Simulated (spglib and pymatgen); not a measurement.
```cif
data_K2Pr2Te8
_chemical_formula_sum 'K2 Pr2 Te8'
_space_group_name_H-M_alt 'P4/nbm :1'
_space_group_IT_number 125
_space_group_name_Hall 'P 4 2 -1ab'
_cell_length_a 6.98899
_cell_length_b 6.98899
_cell_length_c 8.85584
_cell_angle_alpha 90.000
_cell_angle_beta 90.000
_cell_angle_gamma 90.000
loop_
_space_group_symop_operation_xyz
  'x, y, z'
  '-y, x, z'
  '-x, -y, z'
  'y, -x, z'
  'x, -y, -z'
  '-y, -x, -z'
  '-x, y, -z'
  'y, x, -z'
  '-x+1/2, -y+1/2, -z'
  'y+1/2, -x+1/2, -z'
  'x+1/2, y+1/2, -z'
  '-y+1/2, x+1/2, -z'
  '-x+1/2, y+1/2, z'
  'y+1/2, x+1/2, z'
  'x+1/2, -y+1/2, z'
  '-y+1/2, -x+1/2, z'
loop_
_atom_site_label
_atom_site_type_symbol
_atom_site_symmetry_multiplicity
_atom_site_Wyckoff_symbol
_atom_site_fract_x
_atom_site_fract_y
_atom_site_fract_z
_atom_site_occupancy
K1 K 2 a 0.00000 0.00000 0.00000 1
Pr1 Pr 2 b 0.50000 0.50000 0.50000 1
Te1 Te 8 m 0.14166 0.35834 0.28264 1
```

### Question
How many optical modes are there at Γ, of which symmetry, and which show in IR and Raman spectra?

### Answer
Point group 4/mmm, 12 atoms in the primitive cell, 36 modes. Γ = 2A1g + 3A2g + B1g + 2B2g + 5Eg + A1u + 4A2u + 2B1u + B2u + 5Eu. Acoustic: A2u + Eu. IR active: 3A2u + 4Eu. Raman active: 2A1g + B1g + 2B2g + 5Eg. Silent: 3A2g + A1u + 2B1u + B2u. (Labels as in phonopy's character tables, standard setting.)

Structure: Materials Project mp-11132, relaxed with DFT. By spglib and pymatgen, symprec 0.01 Å.
